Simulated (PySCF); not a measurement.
Gas-phase reaction: 2 H + 2 GeHCl ⇌ GeH2Cl2 + GeH2

Computed with PySCF and rigid-rotor harmonic-oscillator thermochemistry at 1 bar. † marks an energy on the PBE0/def2-TZVP geometry and frequencies. MP2 and CCSD(T) freeze the core. Open shells (unrestricted): H (multiplicity 2); the rest are closed-shell singlets. B3LYP is the form with VWN-RPA correlation. Ge: all electrons, no relativistic terms. GeHCl, GeH2: computed as isolated molecules; such fragments, hydroxides, amides, oligomers or adducts are transient or little studied in the gas. MP2 isn't extrapolated to the basis-set limit; its ΔH°(298 K) is -487.2 kJ in def2-SVP and -498.5 kJ in def2-TZVPP. CCSD(T) isn't extrapolated to the basis-set limit; its ΔH°(298 K) is -495.7 kJ in def2-SVP and -512.8 kJ in def2-TZVPP. The harmonic model lacks anharmonicity and excited electronic states, which grow with temperature; levels with a mode under 35 cm⁻¹ are left out.

ΔH° and ΔS° at 298 K: B3LYP/def2-TZVP† -477 kJ, -237 J/K; BLYP/def2-TZVP† -448 kJ, -237 J/K; CCSD(T)/def2-SVP† -496 kJ, -237 J/K; M06-2X/def2-TZVP† -496 kJ, -237 J/K; MP2/def2-SVP† -487 kJ, -237 J/K; PBE0/def2-SVP† -486 kJ, -237 J/K.

### Question
With the heat capacities included, give log10 K (1 bar) at 1000, 1400, 1600, 2000, 2500 K from B3LYP/def2-TZVP†, BLYP/def2-TZVP†, CCSD(T)/def2-SVP†, M06-2X/def2-TZVP†, MP2/def2-SVP†, PBE0/def2-SVP†.

### Answer
```
T (K)  B3LYP/def2-TZVP†  BLYP/def2-TZVP†  CCSD(T)/def2-SVP†  M06-2X/def2-TZVP†  MP2/def2-SVP†  PBE0/def2-SVP†
-----  ----------------  ---------------  -----------------  -----------------  -------------  --------------
1000               12.1             10.6               13.1               13.1           12.6            12.6
1400                4.8              3.8                5.5                5.5            5.2             5.2
1600                2.6              1.6                3.2                3.2            2.9             2.9
2000               -0.6             -1.3               -0.1               -0.1           -0.3            -0.3
2500               -3.1             -3.7               -2.7               -2.7           -2.9            -2.9
```
